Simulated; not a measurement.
**What each level gives and costs: RbBe2BO3F2 (P1, 9 atoms in the cell)**

Cell: a = 7.2938 Å, b = 7.2938 Å, c = 7.2938 Å, α = 35.71°, β = 35.71°, γ = 35.71°.

Program: an electronic-structure code, default PAW files made with PBE; each row names its functional.

Base settings: basis.ecutwfc = 30.9 Ry; kpoints.mp_grid.grid = 3 3 3; hamiltonian.xc = hse06; hamiltonian.pseudopotentials = {kind: paw} (the program's default PAW files); scf.occupations.method = fixed.

Differences are taken from HSE06, a reference of convenience: it is no measurement, and no ranking of the functionals follows.

Core times come from one kind of shared machine and are given to one figure; runs under 30 s give none.

The starting cell comes from a database of computed structures (which also holds hypothetical and non-ambient phases and stackings), without a prior relaxation at this level. Its atoms were displaced at random from the sites of space group no. 155. In the base run, forces exceed 1 eV/Å. The program's pressure includes its estimate of the finite-basis (Pulay) stress.

| level | gap on the mesh less reference (eV) | pressure less reference (GPa) | largest difference in the force on any atom (eV/Å) | core time / reference (rough) |
|---|---|---|---|---|
| PBEsol | -1.771 | 0.61 | 0.350 | – |
| PBE0 | 0.768 | -0.01 | 0.005 | 1 |
| HSE06 | 0.000 | 0.00 | 0.000 | 1 |

PBEsol ran in under 30 s, against roughly 200 s for HSE06.

Keys are those of the program.
